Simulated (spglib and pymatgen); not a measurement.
ScIr₂ structure problem

Given:

```
ScIr2
1.0
    0.00000     3.68674     3.68674
    3.68674     0.00000     3.68674
    3.68674     3.68674     0.00000
Sc Ir
2 4
Direct
  0.25000   0.25000   0.25000
  0.00000   0.00000   0.00000
  0.62500   0.12500   0.62500
  0.62500   0.62500   0.62500
  0.12500   0.62500   0.62500
  0.62500   0.62500   0.12500
```

Q: Determine the space group and list the independent atoms.

A: Cubic, point group m-3m, Pearson symbol cF24, cubic Laves (MgCu2 type) structure; the primitive cell holds 6 atoms. Sites, in one of the equivalent choices of origin:

Space group Fd-3m, origin choice 1 (No. 227); a = b = c = 7.373 Å, α = β = γ = 90.00°

```tsv
atom	site	symmetry	x	y	z
Sc	8b	-43m	0.5000	0.5000	0.5000
Ir	16c	.-3m	0.1250	0.1250	0.1250
```

Structure: Materials Project mp-2263, relaxed with DFT. (spglib and pymatgen; tolerance 0.01 Å.)
